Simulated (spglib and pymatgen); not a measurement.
```
CELL_PARAMETERS angstrom
      0.00000     6.85996     6.85996
      6.85996     0.00000     6.85996
      6.85996     6.85996     0.00000
ATOMIC_POSITIONS crystal
  Tb 0.40364 0.78908 0.40364
  Tb 0.40364 0.40364 0.78908
  Tb 0.40364 0.40364 0.40364
  Tb 0.78908 0.40364 0.40364
  Tb 0.56266 0.93734 0.93734
  Tb 0.56266 0.56266 0.93734
  Tb 0.93734 0.56266 0.56266
  Tb 0.93734 0.93734 0.56266
  Tb 0.93734 0.56266 0.93734
  Tb 0.56266 0.93734 0.56266
  Tb 0.18582 0.81418 0.81418
  Tb 0.18582 0.18582 0.81418
  Tb 0.81418 0.18582 0.18582
  Tb 0.81418 0.81418 0.18582
  Tb 0.81418 0.18582 0.81418
  Tb 0.18582 0.81418 0.18582
  Mg 0.17081 0.48757 0.17081
  Mg 0.17081 0.17081 0.48757
  Mg 0.17081 0.17081 0.17081
  Mg 0.48757 0.17081 0.17081
  Rh 0.60814 0.17558 0.60814
  Rh 0.60814 0.60814 0.17558
  Rh 0.60814 0.60814 0.60814
  Rh 0.17558 0.60814 0.60814
```

Q: Give it as an XYZ file.

A: 
```xyz
24
Lattice="0.0000 6.8600 6.8600 6.8600 0.0000 6.8600 6.8600 6.8600 0.0000" Properties=species:S:1:pos:R:3 pbc="T T T"
Tb     8.1820     5.5379     8.1820
Tb     8.1820     8.1820     5.5379
Tb     5.5379     5.5379     5.5379
Tb     5.5379     8.1820     8.1820
Tb    12.8602    10.2899    10.2899
Tb    10.2899    10.2899     7.7197
Tb     7.7197    10.2899    10.2899
Tb    10.2899    10.2899    12.8602
Tb    10.2899    12.8602    10.2899
Tb    10.2899     7.7197    10.2899
Tb    11.1705     6.8600     6.8600
Tb     6.8600     6.8600     2.5494
Tb     2.5494     6.8600     6.8600
Tb     6.8600     6.8600    11.1705
Tb     6.8600    11.1705     6.8600
Tb     6.8600     2.5494     6.8600
Mg     4.5165     2.3435     4.5165
Mg     4.5165     4.5165     2.3435
Mg     2.3435     2.3435     2.3435
Mg     2.3435     4.5165     4.5165
Rh     5.3763     8.3436     5.3763
Rh     5.3763     5.3763     8.3436
Rh     8.3436     8.3436     8.3436
Rh     8.3436     5.3763     5.3763
```

The structure is the DFT-relaxed one (GGA, GGA+U or r2SCAN) of Materials Project entry mp-1208478. Worked out with spglib and pymatgen to 0.01 Å.
